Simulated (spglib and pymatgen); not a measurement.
## Nd2ScSi2: one structure

A powder of Nd2ScSi2 is tetragonal.

Simulated powder pattern, Cu Kα, λ = 1.54184 Å (kinematic, ideal powder, no thermal factors, no anomalous dispersion; the 18 strongest lines at most, above 1 %, up to 2θ = 90°):

```json
[
 {"2θ (°)": "20.04", "I/Imax (%)": "25"},
 {"2θ (°)": "24.08", "I/Imax (%)": "15"},
 {"2θ (°)": "26.37", "I/Imax (%)": "7.8"},
 {"2θ (°)": "26.97", "I/Imax (%)": "41"},
 {"2θ (°)": "31.52", "I/Imax (%)": "52"},
 {"2θ (°)": "33.83", "I/Imax (%)": "100"},
 {"2θ (°)": "34.32", "I/Imax (%)": "9.5"},
 {"2θ (°)": "38.52", "I/Imax (%)": "22"},
 {"2θ (°)": "40.72", "I/Imax (%)": "19"},
 {"2θ (°)": "49.53", "I/Imax (%)": "16"},
 {"2θ (°)": "50.94", "I/Imax (%)": "17"},
 {"2θ (°)": "52.53", "I/Imax (%)": "7.7"},
 {"2θ (°)": "55.28", "I/Imax (%)": "24"},
 {"2θ (°)": "56.78", "I/Imax (%)": "17"},
 {"2θ (°)": "57.29", "I/Imax (%)": "13"},
 {"2θ (°)": "67.17", "I/Imax (%)": "15"},
 {"2θ (°)": "69.73", "I/Imax (%)": "12"},
 {"2θ (°)": "85.10", "I/Imax (%)": "7.2"}
]
```

**Question.** What lattice and cell parameters give these lines?

**Answer.** Centring P, a = 7.3913 Å, b = 7.3913 Å, c = 4.4316 Å, α = 90.00°, β = 90.00°, γ = 90.00°. Lines: 20.04° (001), 24.08° (200), 26.37° (111), 26.97° (210), 31.52° (201), 33.83° (211), 34.32° (220), 38.52° (310), 40.72° (002), 49.53° (212), 50.94° (410), 52.53° (330), 55.28° (411), 56.78° (331), 57.29° (312), 67.17° (412), 69.73° (213), 85.10° (413). The structure behind the pattern has space group P4/mbm (No. 127); the lines alone need not fix it.

Coordinates from mp-20647 of the Materials Project (computed, not measured). Analysis: spglib and pymatgen, 0.01 Å.
